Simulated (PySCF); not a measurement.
Gas-phase reaction: 3 SiH2F2 → 2 SiHF + 2 H2 + SiF4

Method: PySCF energies plus ideal-gas RRHO corrections (1 bar). † marks an energy on the PBE0/def2-TZVP geometry and frequencies; other levels use their own. 6-31G* has spherical d functions here. All species are closed-shell singlets. B3LYP is the form with VWN-RPA correlation. SiHF: computed as isolated molecules; such fragments, hydroxides, amides, oligomers or adducts are transient or little studied in the gas.

B3LYP/def2-TZVP† gives ΔH°(298 K) = 394 kJ.

Problem. What do LDA/def2-TZVP†, HF/6-31G*, B3LYP/6-31G* give?

Solution. LDA/def2-TZVP†: 440 kJ; HF/6-31G*: 430 kJ; B3LYP/6-31G*: 385 kJ. For scale, ΔH°(298 K) is 394 kJ at this level, 394 kJ at ωB97M-V/def2-TZVP†, and runs from 361 to 592 kJ over the 20 levels computed.
